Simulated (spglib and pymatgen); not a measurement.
**Rb2HgRuF6 structure problem**

Rb2HgRuF6: cubic, a = 9.7009 Å, b = 9.7009 Å, c = 9.7009 Å, α = 90.00°, β = 90.00°, γ = 90.00°.

Compute d for (111) and (-2 1 2) and their interplanar angle.

d(111) = 5.601 Å, d(-2 1 2) = 3.234 Å, angle between normals 78.9°; both lie in the zone [1 -4 3].

Give the spacings of the planes (3 -2 3) and (321) and the angle between them.

d(3 -2 3) = 2.068 Å, d(321) = 2.593 Å, angle between normals 62.9°; both lie in the zone [-4 3 6].

Give the spacings of the planes (213) and (102) and the angle between them.

d(213) = 2.593 Å, d(102) = 4.338 Å, angle between normals 17.0°; both lie in the zone [2 -1 -1].

The structure is the DFT-relaxed one (GGA, GGA+U or r2SCAN) of Materials Project entry mp-1113936. Worked out with spglib and pymatgen to 0.01 Å.
